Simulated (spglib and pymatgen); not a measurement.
The cell below is in an arbitrary setting: basis, origin, orientation and order of atoms are not standard.

```
CELL_PARAMETERS angstrom
     -3.13012    -6.78554     0.00000
      6.26024     0.00000     0.00000
     -2.97915     0.00000     6.80562
ATOMIC_POSITIONS crystal
  Gd 0.69098 0.91988 0.18036
  Gd 0.16258 0.65568 0.68036
  Ni 0.42678 0.28778 0.93036
  Ni 0.57758 0.00018 0.86046
  Ni 0.57758 0.72618 0.50026
  Ni 0.00818 0.71918 0.10136
  Ni 0.09098 0.09158 0.00966
  Ni 0.67138 0.41008 0.18036
  Ni 0.09098 0.14818 0.35106
  Ni 0.42678 0.28778 0.43036
  Ni 0.27598 0.57538 0.00026
  Ni 0.18218 0.16548 0.68036
  Ni 0.76258 0.42738 0.50966
  Ni 0.27598 0.84938 0.36046
  Ni 0.84538 0.85638 0.75936
  Ni 0.84538 0.13778 0.60136
  Ni 0.00818 0.43778 0.25936
  Ni 0.76258 0.48398 0.85106
  Si 0.33438 0.47138 0.25526
  Si 0.92678 0.78778 0.43036
  Si 0.92678 0.28778 0.93036
  Si 0.51918 0.10418 0.60546
  Si 0.51918 0.56378 0.75526
  Si 0.33438 0.01178 0.10546
```

**Question.** Find the space group, the conventional cell and the occupied Wyckoff positions.

**Answer.** Monoclinic, point group 2/m, Pearson symbol mS48; the primitive cell holds 24 atoms. Sites, in one of the equivalent choices of origin:

Space group C2/c (No. 15); a = 6.260 Å, b = 13.571 Å, c = 7.429 Å, α = γ = 90.00°, β = 113.64°

| atom | site | symmetry | x | y | z |
|---|---|---|---|---|---|
| Gd | 4e | 2 | 0.0000 | 0.3679 | 0.2500 |
| Si | 8f | 1 | 0.2298 | 0.0462 | 0.3249 |
| Si | 4c | -1 | 0.2500 | 0.2500 | 0.0000 |
| Ni | 8f | 1 | 0.0283 | 0.1679 | 0.4207 |
| Ni | 8f | 1 | 0.3593 | 0.2093 | 0.3290 |
| Ni | 8f | 1 | 0.3630 | 0.0754 | 0.0699 |
| Ni | 4e | 2 | 0.0000 | 0.1223 | 0.7500 |
| Ni | 4a | -1 | 0.0000 | 0.0000 | 0.0000 |

Coordinates from mp-1190689 of the Materials Project (computed, not measured). (spglib and pymatgen; tolerance 0.01 Å.)
